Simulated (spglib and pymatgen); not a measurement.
Space group Fm-3m (No. 225); a = 5.8002 Å, b = 5.8002 Å, c = 5.8002 Å, α = 90.00°, β = 90.00°, γ = 90.00°

| atom | site | symmetry | x | y | z |
|---|---|---|---|---|---|
| Yb | 4b | m-3m | 0.5000 | 0.5000 | 0.5000 |
| P | 4a | m-3m | 0.0000 | 0.0000 | 0.0000 |

### Question
List the spots of the zero-order Laue zone for the beam along [211].

### Answer
one of each Friedel pair, out to 0.98 1/Å (kinematic intensities, thin crystal, no double diffraction; above 0.5 % of the strongest):

```csv
hkl,g (1/Å),d (Å),I (%)
1 -1 -1,0.299,3.349,29
0 2 -2,0.488,2.051,100
1 1 -3,0.572,1.749,15
1 -3 1,0.572,1.749,15
2 -2 -2,0.597,1.674,68
2 0 -4,0.771,1.297,40
2 -4 0,0.771,1.297,40
3 -3 -3,0.896,1.116,8.4
0 4 -4,0.975,1.025,23
```

Coordinates from mp-2390 of the Materials Project (computed, not measured). (spglib and pymatgen; tolerance 0.01 Å.)
